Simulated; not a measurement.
# CaSiSe3 (built on the sites of a database entry of CaSiO3): a soft mode frozen in

Which phase does CaSiSe3 (built on the sites of a database entry of CaSiO3) fall into along its unstable mode, and how much energy does it gain?

Program: an electronic-structure code. Level of theory: DFT PBEsol, scalar-relativistic, plane waves, PAW. Results are calculated unless marked as measured.

The structure was built from a prototype and need not be the compound's stable phase.

### 1. The starting structure

Symmetry: Pm-3m, No. 221, cubic system. Conventional cell: a = 4.849 Å, b = 4.849 Å, c = 4.849 Å, α = 90.00°, β = 90.00°, γ = 90.00°. Ca has 12 Se at 3.43 Å nearest. Si has 6 Se at 2.42 Å nearest. Se has 2 Si at 2.42 Å and 4 Ca at 3.43 Å nearest. Farther neighbours and most contacts between anions are not listed.

### 2. The dispersion

The cell comes from relaxations at this level that are not shown. Stability and thermal properties need the whole zone. Linear response on a 2×2×2 q mesh gives force constants as far as a supercell of that size would.

Contents of input.yaml:

```yaml
crystal:
  lattice:
    - [4.8490180453, 0.0, 0.0]
    - [0.0, 4.8490180453, 0.0]
    - [0.0, 0.0, 4.8490180453]
  atoms:
    - { symbol: Ca, position: [0.5, 0.5, 0.5] }
    - { symbol: Si, position: [0.0, 0.0, 0.0] }
    - { symbol: Se, position: [0.0, 0.5, 0.0] }
    - { symbol: Se, position: [0.0, 0.0, 0.5] }
    - { symbol: Se, position: [0.5, 0.0, 0.0] }
kpoints:
  mp_grid: { grid: [8, 8, 8] }
hamiltonian:
  xc: pbesol
scf:
  occupations: { method: methfessel_paxton, width: 0.2 }
output:
  eigenvalues: true
phonons:
  method: dfpt
  qmesh: [2, 2, 2]
  temperatures: { t_max: 1000, t_step: 50 }
  qpath:
    path:
      - [[0.0, 0.0, 0.0], [0.0, 0.5, 0.0], [0.5, 0.5, 0.0], [0.0, 0.0, 0.0], [0.5, 0.5, 0.5], [0.0, 0.5, 0.0]]
      - [[0.5, 0.5, 0.5], [0.5, 0.5, 0.0]]
    npoints: 10
```

Started as:

```sh
dft run input.yaml --threads 8 --pin off --max-ram 14336MiB --backend cpu --events-out ev --progress --plain --runs-dir out
```

Numbers of over 12 decimals in the logs are rounded to 6 here.

Output:

```text
Engine: dft, x86_64-unknown-linux-gnu
Pseudopotentials: kind: paw
Pseudopotential: Ca, paw, valence charge 10, recommended cutoff 420 eV (normal), Ca.paw
Pseudopotential: Si, paw, valence charge 4, recommended cutoff 420 eV (normal), Si.paw
Pseudopotential: Se, paw, valence charge 16, recommended cutoff 420 eV (normal), Se.paw
Functional definition: PBEsol
  exchange = pbesol_x
  correlation = pbesol_c
Crystal: 5 atoms, lattice volume = 114.015 Å³
Basis set: ecut = 420 eV, 2205 PW (Γ), exchange–correlation on 72×72×72 points (8 copies of the dense FFT grid, shifted against one another)
Bands: 38, of which v1, the nominal top of the filled ones, is band 31 counted from 1 (30 counted from 0)
Symmetry: 48 space group operations
k-points: 35 of 512
Non-local potential: Ca, projectors of the file, l = 0: 3, l = 1: 2, l = 2: 2
Non-local potential: Si, projectors of the file, l = 0: 2, l = 1: 2, l = 2: 2
Non-local potential: Se, projectors of the file, l = 0: 2, l = 1: 2, l = 2: 3, l = 3: 1
PAW form: soft (Blöchl's): semilocal exchange-correlation on the pseudo side does not see the compensation charge
PAW frozen core: Ca, regenerated for the run's functional, and the local potential with it (the file was generated under x = pbe(κ = 0.804, μ = 0.219515), c = pbe(β = 0.066725))
PAW frozen core: Si, regenerated for the run's functional, and the local potential with it (the file was generated under x = pbe(κ = 0.804, μ = 0.219515), c = pbe(β = 0.066725))
PAW frozen core: Se, regenerated for the run's functional, and the local potential with it (the file was generated under x = pbe(κ = 0.804, μ = 0.219515), c = pbe(β = 0.066725))
PAW one-centre angular grid: Ca, 110 points (default); XC on 64 Gauss nodes
PAW one-centre angular grid: Si, 110 points (default); XC on 64 Gauss nodes
PAW one-centre angular grid: Se, 590 points (default); XC on 64 Gauss nodes
Initial density: superposition of atomic densities (neutral atoms: chi_scale 0, normalization atom), corrected by the library's trained network
Initial wavefunctions: pseudopotential atomic-orbital guess
Functional: x = pbesol(κ = 0.804, μ = 0.123457), c = pbesol(β = 0.046)
SCF iter   1: F=—  HF=-18691.012123 eV  |F-HF|=—  |Δ(HF+E_count)|=         —  Δρ=3.93e-3  dr2=2.96e-2  ethr=1.77e-3  ⟨swp⟩=7.5  Hψ=5855  notcnv=0
preconditioner: auto → Kerker (q_TF=auto, 2.465 Å⁻¹)  [metal: Δε(μ)=0.016 eV  Ē_g=8.712 eV  σ=0.200 eV  W_gap=0.07  n_scr=26 (ndim 8)  ℏωp=17.0 eV  f_vac=0.000  D(μ)=2.57/eV (n_scr^D=18)]
SCF iter   2: F=—  HF=-18691.006208 eV  |F-HF|=—  |Δ(HF+E_count)|=   5.92e-3  S|Δr|=    0.00e0  Δρ=2.38e-3  dr2=1.38e-2  ethr=4.78e-5  ⟨swp⟩=2.3  Hψ=2526  notcnv=0
SCF iter   3: F=—  HF=-18691.003637 eV  |F-HF|=—  |Δ(HF+E_count)|=   2.57e-3  S|Δr|=    0.00e0  Δρ=8.25e-4  dr2=2.48e-3  ethr=2.23e-5  ⟨swp⟩=2.0  Hψ=1473  notcnv=0
SCF iter   4: F=—  HF=-18691.003108 eV  |F-HF|=—  |Δ(HF+E_count)|=   5.28e-4  S|Δr|=    0.00e0  Δρ=2.66e-4  dr2=1.91e-4  ethr=3.99e-6  ⟨swp⟩=2.0  Hψ=1678  notcnv=0
SCF iter   5: F=—  HF=-18691.003078 eV  |F-HF|=—  |Δ(HF+E_count)|=   3.07e-5  S|Δr|=    0.00e0  Δρ=9.33e-5  dr2=2.57e-5  ethr=3.09e-7  ⟨swp⟩=2.3  Hψ=2299  notcnv=0
SCF iter   6: F=—  HF=-18691.003075 eV  |F-HF|=—  |Δ(HF+E_count)|=   2.93e-6  S|Δr|=    0.00e0  Δρ=4.35e-5  dr2=2.55e-6  ethr=4.14e-8  ⟨swp⟩=2.0  Hψ=2354  notcnv=0
SCF iter   7: F=—  HF=-18691.003072 eV  |F-HF|=—  |Δ(HF+E_count)|=   2.42e-6  S|Δr|=    0.00e0  Δρ=8.77e-6  dr2=1.21e-7  ethr=4.12e-9  ⟨swp⟩=2.0  Hψ=2393  notcnv=0
SCF iter   8: F=—  HF=-18691.003072 eV  |F-HF|=—  |Δ(HF+E_count)|=   2.56e-9  S|Δr|=    0.00e0  Δρ=2.07e-6  dr2=6.34e-9  ethr=1.95e-10  ⟨swp⟩=2.9  Hψ=2312  notcnv=0
SCF iter   9: F=—  HF=-18691.003072 eV  |F-HF|=—  |Δ(HF+E_count)|=  8.48e-10  S|Δr|=    0.00e0  Δρ=3.67e-7  dr2=2.25e-10  ethr=1.02e-11  ⟨swp⟩=2.3  Hψ=2382  notcnv=0
SCF iter  10: F=—  HF=-18691.003072 eV  |F-HF|=—  |Δ(HF+E_count)|=  7.28e-12  S|Δr|=    0.00e0  Δρ=9.68e-8  dr2=1.43e-11  ethr=1.00e-12  ⟨swp⟩=2.0  Hψ=1599  notcnv=0
SCF iter  11: F=-18691.003072 eV  HF=-18691.003072 eV  |F-HF|=0.00e0  |Δ(HF+E_count)|=  3.64e-12  S|Δr|=    0.00e0  Δρ=2.95e-8  dr2=1.33e-12  ethr=1.00e-12  ⟨swp⟩=9.6  Hψ=5710  notcnv=0
SCF 1 converged in 11 iterations: F = -18691.003072 eV  dr2 = 1.33e-12
  greatest PAW one-centre occupation: 1.000 electrons in one spin orbital (limit 2), on the Se atom at site 4 (counted from 0), in its partial waves of l = 2
Initial density: read from a saved state, or passed on in memory by an earlier SCF of this step, an earlier step, the calling program or the single point that the run made first
iter 1 solved again at ethr=2.56e-7 eV; its pass at ethr=3.10e-3 eV (dr2=1.59e-4 eV) is discarded
SCF iter   1: F=—  HF=-18691.003073 eV  |F-HF|=—  |Δ(HF+E_count)|=         —  Δρ=5.77e-7  dr2=3.01e-10  ethr=2.56e-7  ⟨swp⟩=3.0  Hψ=8886  notcnv=0
eigensolver tolerance schedule: the retry pair's looser diagonalisation over-reported the residual by 528915.83 of it (diagonalisation noise at an unbounded share of the residual, at the tolerance the schedule requests for it); recorded, not acted on — ethr = c·dr2/N_el stays at c = 1.0e-1
preconditioner: auto → Kerker (q_TF=auto, 2.465 Å⁻¹)  [metal: Δε(μ)=0.016 eV  Ē_g=8.801 eV  σ=0.200 eV  W_gap=0.07  n_scr=26 (ndim 8)  ℏωp=17.0 eV  f_vac=0.000  D(μ)=2.60/eV (n_scr^D=18)]
SCF iter   2: F=—  HF=-18691.003072 eV  |F-HF|=—  |Δ(HF+E_count)|=   5.42e-7  S|Δr|=    0.00e0  Δρ=3.04e-7  dr2=1.00e-10  ethr=1.00e-12  ⟨swp⟩=3.9  Hψ=3656  notcnv=0
SCF iter   3: F=—  HF=-18691.003072 eV  |F-HF|=—  |Δ(HF+E_count)|=  5.09e-11  S|Δr|=    0.00e0  Δρ=1.91e-7  dr2=3.50e-11  ethr=1.00e-12  ⟨swp⟩=1.0  Hψ=1330  notcnv=0
SCF iter   4: F=—  HF=-18691.003072 eV  |F-HF|=—  |Δ(HF+E_count)|=  1.09e-11  S|Δr|=    0.00e0  Δρ=1.18e-7  dr2=1.31e-11  ethr=1.00e-12  ⟨swp⟩=1.0  Hψ=1330  notcnv=0
SCF iter   5: F=-18691.003072 eV  HF=-18691.003072 eV  |F-HF|=3.64e-12  |Δ(HF+E_count)|=  3.64e-12  S|Δr|=    0.00e0  Δρ=3.80e-8  dr2=1.23e-12  ethr=1.00e-12  ⟨swp⟩=3.5  Hψ=3205  notcnv=0
SCF 2 converged in 5 iterations: F = -18691.003072 eV  dr2 = 1.23e-12
phonons: the bands overlap, so this run is a metal and interpolates without the dipole-dipole term. If the crystal is really an insulator or semiconductor, its LO-TO splitting is missing
NSCF: frozen V_eff on 35 k-points
NSCF: frozen V_eff on 125 k-points
DFPT response loops at q = (0, 0, 0) (fractional): preconditioner auto → Kerker (q_TF=auto, 2.465 Å⁻¹) (partly filled bands, converged f_vac=0.000); β = 1.00, the filter's whole step (`scf.mixing.beta` (0.50) is not read by the response loops under this deck's `scf.mixing.preconditioner`; to damp them name `kerker` or `kerker_dos`, under which they read `scf.mixing.beta`, and type it under 1.00, their step now; both keys bind the ground state too); Broyden in place of MSR1
NSCF: frozen V_eff on 250 k-points
DFPT response loops at q = (0, 0, -0.5) (fractional): mixed as the last ones told, above
NSCF: frozen V_eff on 250 k-points
DFPT response loops at q = (0, -0.5, -0.5) (fractional): mixed as the last ones told, above
NSCF: frozen V_eff on 250 k-points
DFPT response loops at q = (-0.5, -0.5, -0.5) (fractional): mixed as the last ones told, above
SCF converged after 11 iterations
Stability not checked: this state was not tested for a lower state beside it, because cold or Methfessel-Paxton smearing, or corrected tetrahedra, fill the levels in a way that the test cannot read (fill_not_monotonic; see scf.lower_state_search)
Free energy (F): -18691.003072 eV
Harris-Foulkes:  -18691.003072 eV  (|F-HF|=0.00e0)
Internal energy: -18690.999543 eV  (E = F + TS)
E sigma→0 (E₀):  -18691.002190 eV
Entropy (-TS):   -0.003530 eV (-0.706 meV/atom)
Fermi energy:    8.565692 eV
--- Per-component energies (eV) ---
  E_band       = -1244.865439
  E_kinetic    = 676.125641
  E_local      = -8109.968817  (includes V_loc(G=0)·N_el)
  E_nonlocal   = -1689.052670
  E_hartree    = 3902.492640
  E_xc         = -502.634348
  E_vxc        = -514.194431  (∫ρ·V_xc dr)
  E_paw        = -6938.188537  (= ΣΔE_a)
  E_vpaw       = 587.241412  (= ΣTr[D̂ρ^β])
  E_aug_tail   = -0.001829  (compensation charges beyond the density's cutoff)
  E_ewald      = -6032.947329
  E_core_change = 3.175706  (= ΣΔE_core)
  E_smearing   = -0.003530  (= −TS)
  E_closure    = -0.000000  (closes the sum)
  Σ components = -18691.003072   (vs F -18691.003072, Δ=0.00e0)
--- Band table (eV; the first three rows and the last of 35) ---
  k-point 0: bands = [... 27 lower, 7.4456, 7.4456, 7.7353, 7.7353, 7.7353, 10.8391, 10.8762, 10.8762, ... 3 higher]
  k-point 1: bands = [... 27 lower, 7.2634, 7.2634, 7.4888, 7.6489, 7.6489, 10.9807, 11.1837, 11.1978, ... 3 higher]
  k-point 2: bands = [... 27 lower, 6.8029, 6.8710, 7.3583, 7.5497, 7.5497, 11.2678, 11.3522, 11.8469, ... 3 higher]
  k-point 34: bands = [... 27 lower, 7.0651, 9.1676, 9.1676, 9.1676, 10.2858, 10.3481, 10.3481, 10.3481, ... 3 higher]
--- Phonons (Γ-DFPT): 4 representative perturbations + reference (Σ response iterations 12) ---
  ASR residual: 9.367e-6 → 0.000e0 eV/Å²; symmetrization residual: 3.966e-6 eV/Å²
  ASR residual per site (eV/Å²): 1.25e-6 9.37e-6 5.81e-6 5.81e-6 5.81e-6
  Γ frequencies (cm⁻¹): -102.53 -102.53 -102.53 -42.18 -42.18 -42.18 -38.98 -38.98 -38.98 0.00 0.00 0.00 226.49 226.49 226.49
--- Phonons (arbitrary-q DFPT): 4 irreducible q on the 2×2×2 mesh ---
  q = [0.0000, 0.0000, 0.0000] (star 1, of the zone-centre solve; hermiticity 9.45e-7, symmetrization 6.00e-12): -102.53 -102.53 -102.53 -42.18 -42.18 -42.18 -38.98 -38.98 -38.98 -0.00 -0.00 0.00 226.49 226.49 226.49
  q = [0.0000, 0.0000, -0.5000] (star 3, 9 solved perturbations in 975 linear systems a pass and spin channel, the states on 125 of 512 k-point pairs; hermiticity 6.27e-7, symmetrization 7.75e-12): -98.69 -84.73 -72.50 -72.50 -68.13 -68.13 -20.72 -20.72 46.86 46.86 48.35 190.71 222.60 222.60 282.66
  q = [0.0000, -0.5000, -0.5000] (star 3, 9 solved perturbations in 975 linear systems a pass and spin channel, the states on 125 of 512 k-point pairs; hermiticity 8.14e-7, symmetrization 1.00e-12): -103.27 -103.27 -93.62 -59.79 -59.79 -21.76 40.43 40.43 71.17 75.03 171.22 194.82 214.55 306.44 306.44
  q = [-0.5000, -0.5000, -0.5000] (star 1, 4 solved perturbations in 350 linear systems a pass and spin channel, the states on 125 of 512 k-point pairs; hermiticity 1.81e-7, symmetrization 6.96e-12): -100.50 -100.50 -100.50 -69.14 -69.14 -69.14 69.69 69.69 69.69 166.74 166.74 210.38 324.75 324.75 324.75
  sum rule: each row above includes the acoustic sum rule's correction from the zone centre's row sums; it moved no ω² by more than (0.30 cm⁻¹)²
  mesh force constants: q→R imaginary residual 3.71e-18; ASR residual 9.367e-6 → 0.000e0 eV/Å²; symmetrization residual 1.243e-14 eV/Å²
  interpolated dispersion: 62 rows × 15 modes
  density of states and harmonic sums: on the 14×14×14 q-mesh, interpolated from the force constants of a 2×2×2 supercell (no non-analytic term)
  largest difference from the sums on the solved wave vectors: F 1.91e-1 eV, S 2.65e-4 and C_V 7.42e-5 eV/K
  zero-point energy: 0.079977 eV/cell   skipped modes (ω ≤ 0): 812, of them read as no rigid motion or as one in doubt: 809 (6.639e0 modes/cell left out, lowest -103.27 cm⁻¹)   left out of the sums: 4.43e-1 of the cell's modes: C_V's classical limit lies that fraction below 3 k_B per atom; for a crystal, a wire or a layer, F and S can be off by more, and a phonons.interpolated_qmesh denser along its periods is the remedy for the sampling
```

It took 85 s on 8 threads of Intel Xeon 6975P-C (Granite Rapids), shared host; peak memory 1.8 GiB; 10 min of CPU time.

Numbers from this step:

| Item | Value |
| --- | --- |
| volume per atom | 22.80 Å³ |
| gap on the k-mesh | 0 eV |
| sum-rule residual before enforcement | 9.37e-6 eV/Å² |
| lowest frequency on the path | -103.3 cm⁻¹ |
| point group | m-3m |
| highest frequency on the path or at a solved wavevector | 324.8 cm⁻¹ |
| highest optical mode at the zone centre (no LO-TO term) | 226.5 cm⁻¹ |
| lowest optical zone-centre mode | -102.5 cm⁻¹ |
| lowest mode on the q mesh (acoustic modes at Γ apart) | -103.3 cm⁻¹ |

Frequencies (cm⁻¹) solved at each irreducible wavevector; negative means imaginary. Frequencies by wavevector, by row:

```csv
q in reciprocal lattice units,star,mode 1,mode 2,mode 3,mode 4,mode 13,mode 14,mode 15
0 0 0,1,-102.5,-102.5,-102.5,-42.2,226.5,226.5,226.5
0 0 -0.5,3,-98.7,-84.7,-72.5,-72.5,222.6,222.6,282.7
0 -0.5 -0.5,3,-103.3,-103.3,-93.6,-59.8,214.6,306.4,306.4
-0.5 -0.5 -0.5,1,-100.5,-100.5,-100.5,-69.1,324.8,324.8,324.8
```

Interpolated from a 2×2×2 q mesh. The phonon branches at the labelled points (cm⁻¹):

```csv
point,branch 1,branch 2,branch 3,branch 4,branch 12,branch 13,branch 14,branch 15
Γ,-102,-102,-102,-42,0,226,226,226
halfway,-92,-92,-82,-76,144,224,224,246
X,-99,-85,-72,-72,191,223,223,283
halfway,-100,-96,-85,-67,189,219,254,295
M,-103,-103,-94,-60,195,214,306,306
halfway,-94,-83,-82,-78,156,222,249,251
Γ,-102,-102,-102,-42,0,226,226,226
halfway,-91,-91,-88,-64,169,252,252,256
R,-100,-100,-100,-69,210,325,325,325
halfway,-99,-97,-88,-70,191,255,258,305
X,-99,-85,-72,-72,191,223,223,283
jump to R,-100,-100,-100,-69,210,325,325,325
halfway,-100,-100,-97,-66,201,260,316,316
M,-103,-103,-94,-60,195,214,306,306
```

Symmetry leaves 4 wavevectors to solve. The lowest mode among them, the acoustic zeros apart, lies at q = (0, -0.5, -0.5) and is imaginary, 103.3i cm⁻¹, so the energy falls along it.

### 3. The mode frozen in, largest atomic shift 0 Å

The mode followed lies at q = (0, -0.5, -0.5) with frequency 103.3i cm⁻¹ and is 2-fold degenerate, the softest among the wavevectors solved. At small amplitude the distorted cell has space group no. 51 by a symmetry search on the positions. The undistorted cell that holds it gives the zero of energy on the same k mesh.

System of this step: CaSiSe3 (built on the sites of a database entry of CaSiO3). It takes space group Pm-3m (No. 221, cubic). Conventional cell: a = 4.849 Å, b = 4.849 Å, c = 4.849 Å, α = 90.00°, β = 90.00°, γ = 90.00°. Nearest to Ca lie 12 Se at 3.43 Å. Nearest to Si lie 6 Se at 2.42 Å. Nearest to Se lie 2 Si at 2.42 Å and 4 Ca at 3.43 Å. Nearest to Se lie 2 Si at 2.42 Å and 4 Ca at 3.43 Å. Farther neighbours and most contacts between anions are not listed.

Contents of input.yaml:

```yaml
crystal:
  lattice:
    - [-4.8490180453, 0.0, 0.0]
    - [0.0, -4.8490180453, -4.8490180453]
    - [0.0, -4.8490180453, 4.8490180453]
  atoms:
    - { symbol: Ca, position: [0.5, 0.0, 0.5] }
    - { symbol: Ca, position: [0.5, 0.5, 0.0] }
    - { symbol: Si, position: [0.0, 0.5, 0.5] }
    - { symbol: Si, position: [0.0, 1.0, 0.0] }
    - { symbol: Se, position: [0.0, 0.25, 0.25] }
    - { symbol: Se, position: [0.0, 0.75, 0.75] }
    - { symbol: Se, position: [0.0, 0.25, 0.75] }
    - { symbol: Se, position: [0.0, 0.75, 0.25] }
    - { symbol: Se, position: [0.5, 0.5, 0.5] }
    - { symbol: Se, position: [0.5, 1.0, 1.0] }
kpoints:
  mp_grid: { grid: [8, 6, 6] }
hamiltonian:
  xc: pbesol
scf:
  occupations: { method: methfessel_paxton, width: 0.2 }
output:
  forces: true
  stress: true
  eigenvalues: true
```

Output:

```text
[...]
Crystal: 10 atoms, lattice volume = 228.030 Å³
Basis set: ecut = 420 eV, 4421 PW (Γ), exchange–correlation on 72×96×96 points (8 copies of the dense FFT grid, shifted against one another)
Bands: 75, of which v1, the nominal top of the filled ones, is band 62 counted from 1 (61 counted from 0)
Symmetry: 32 space group operations
[...]
k-points: 50 of 288
[...]
k-point 0: bands = [... 58 lower, 7.4519, 7.7367, 7.7373, 7.7373, 8.9878, 10.7350, 10.7350, 10.8340, ... 9 higher]
  k-point 1: bands = [... 58 lower, 7.4299, 7.4864, 7.6241, 7.7460, 8.7805, 9.6972, 11.0274, 11.0321, ... 9 higher]
  k-point 2: bands = [... 58 lower, 7.2933, 7.3165, 7.3274, 7.8675, 8.4395, 8.5882, 11.2407, 11.4226, ... 9 higher]
  k-point 49: bands = [... 58 lower, 7.0128, 7.0128, 8.9768, 8.9768, 10.7307, 10.7307, 10.7362, 10.7362, ... 9 higher]
[key lines of the parts left out:]
SCF converged after 8 iterations
Free energy (F): -37382.026860 eV
Fermi energy:    8.523434 eV
P = ⅓ Tr σ = -0.0245 GPa (-0.245 kbar)
```

Elapsed: 4.1 s, on 8 threads; peak memory 1.4 GiB; 29 s of CPU time.

This step gave:

| Property | Result |
| --- | --- |
| pressure | -0.02450 GPa |
| energy from the undistorted cell | 0 meV/atom |

The run ends at a pressure of -0.02 GPa.

### 4. The mode frozen in, largest atomic shift 0.32 Å

The atoms are moved along the unstable eigenvector, the largest shift by 0.32 Å, with the cell fixed.

input.yaml, the sections that differ from step 3:

```yaml
crystal:
  lattice:
    - [-4.8490180453, 0.0, 0.0]
    - [0.0, -4.8490180453, -4.8490180453]
    - [0.0, -4.8490180453, 4.8490180453]
  atoms:
    - { symbol: Ca, position: [0.5, -0.0274096869, 0.5] }
    - { symbol: Ca, position: [0.5, 0.5274096869, 0.0] }
    - { symbol: Si, position: [0.0, 0.4914116966, 0.5] }
    - { symbol: Si, position: [0.0, 1.0085883034, 0.0] }
    - { symbol: Se, position: [0.0, 0.25, 0.25] }
    - { symbol: Se, position: [0.0, 0.75, 0.75] }
    - { symbol: Se, position: [0.0, 0.25, 0.75] }
    - { symbol: Se, position: [0.0, 0.75, 0.25] }
    - { symbol: Se, position: [0.5, 0.5466639158, 0.5] }
    - { symbol: Se, position: [0.5, 0.9533360842, 1.0] }
# kpoints, hamiltonian, scf, output: as in step 3
```

Output:

```text
[...]
Crystal: 10 atoms, lattice volume = 228.030 Å³
Basis set: ecut = 420 eV, 4421 PW (Γ), exchange–correlation on 72×96×96 points (8 copies of the dense FFT grid, shifted against one another)
Bands: 75, of which v1, the nominal top of the filled ones, is band 62 counted from 1 (61 counted from 0)
Symmetry: 8 space group operations
[...]
k-points: 80 of 288
[...]
k-point 0: bands = [... 58 lower, 7.4602, 7.6217, 7.8682, 7.8968, 8.9877, 10.5051, 10.5104, 10.8753, ... 9 higher]
  k-point 1: bands = [... 58 lower, 7.2966, 7.6728, 7.7371, 7.7427, 8.7717, 9.8500, 10.9974, 11.0146, ... 9 higher]
  k-point 2: bands = [... 58 lower, 6.9701, 7.4124, 7.6839, 7.8346, 8.4296, 8.8677, 11.2803, 11.3592, ... 9 higher]
  k-point 79: bands = [... 58 lower, 7.1576, 7.1576, 8.7862, 8.7862, 10.4782, 10.4782, 11.0044, 11.0044, ... 9 higher]
[key lines of the parts left out:]
SCF converged after 7 iterations
Free energy (F): -37382.157392 eV
Fermi energy:    8.491769 eV
P = ⅓ Tr σ = 0.6013 GPa (6.013 kbar)
```

It took 6.2 s on 8 threads; peak memory 1.7 GiB.

This step gave:

```yaml
pressure: 0.6013 GPa
energy_from_the_undistorted_cell: -12.84 meV/atom
```

The energy, extrapolated to zero smearing, is -12.84 meV/atom against the undistorted cell.

The run ends at a pressure of 0.60 GPa, with forces up to 0.15 eV/Å.

### 5. Energy along the mode, all amplitudes (two of the runs are shown above)

An imaginary frequency means negative curvature, so the energy should fall and then rise again as anharmonic terms take over.

Numbers from this step:

```yaml
depth_at_the_lowest_point_sampled: 12.84 meV/atom
largest_atomic_shift_at_that_point: 0.32 Å
```

The energy from the parent by largest atomic shift:

```csv
largest atomic shift (Å),energy from the parent (meV/atom)
0.000,0
0.040,-0.574
0.080,-2.17
0.140,-5.74
0.220,-10.7
0.320,-12.8
0.450,5.32
```

Displacement at unit largest shift by atom:

```csv
atom,x (Å),y (Å),z (Å),size
Ca1,0.000,0.415,0.415,0.587
Ca2,0.000,-0.415,-0.415,0.587
Si3,0.000,0.130,0.130,0.184
Si4,0.000,-0.130,-0.130,0.184
Se5,0.000,0.000,0.000,0.000
Se6,0.000,0.000,0.000,0.000
Se7,0.000,0.000,0.000,0.000
Se8,0.000,0.000,0.000,0.000
Se9,0.000,-0.707,-0.707,1.000
Se10,0.000,0.707,0.707,1.000
```

The lowest of the steps tried is at 0.32 Å, 12.8 meV/atom below the parent; the bottom of the well need not coincide with a step.

[end of part 1 of 2]

[Logs are printed without paths, hosts, clocks, repeated set-up lines and the standing remarks that a program may print on its own settings, such as how far it seeks lower states.]

[Hosts, paths, dates, database ids (printed as entryN), source tags and the programs' standing remarks are cut or masked in the printed files.]
